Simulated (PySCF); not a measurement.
Gas-phase reaction: 4 InF + O₂ = 2 In₂O + 4 F

Method: PySCF energies plus ideal-gas RRHO corrections (1 bar). † marks an energy on the PBE0/def2-TZVP geometry and frequencies. MP2 freezes the core. Open shells (unrestricted): O₂ (multiplicity 3), F (multiplicity 2); the rest are closed-shell singlets. Spin-orbit splitting is ignored; it lowers the true energy and changes the entropy of F. In: scalar-relativistic def2 core potential, no spin-orbit coupling. MP2 isn't extrapolated to the basis-set limit.

MP2/def2-SVP† gives ΔH°(298 K) = 1046 kJ.

### Question
What do BLYP/def2-TZVP†, PBE/def2-TZVP†, MP2/def2-TZVPP† give?

### Answer
BLYP/def2-TZVP†: 1197 kJ; PBE/def2-TZVP†: 1217 kJ; MP2/def2-TZVPP†: 1103 kJ. For scale, ΔH°(298 K) is 1046 kJ at this level, 1112 kJ at ωB97M-V/def2-TZVP†, and runs from 685 to 1384 kJ over the 18 levels computed.
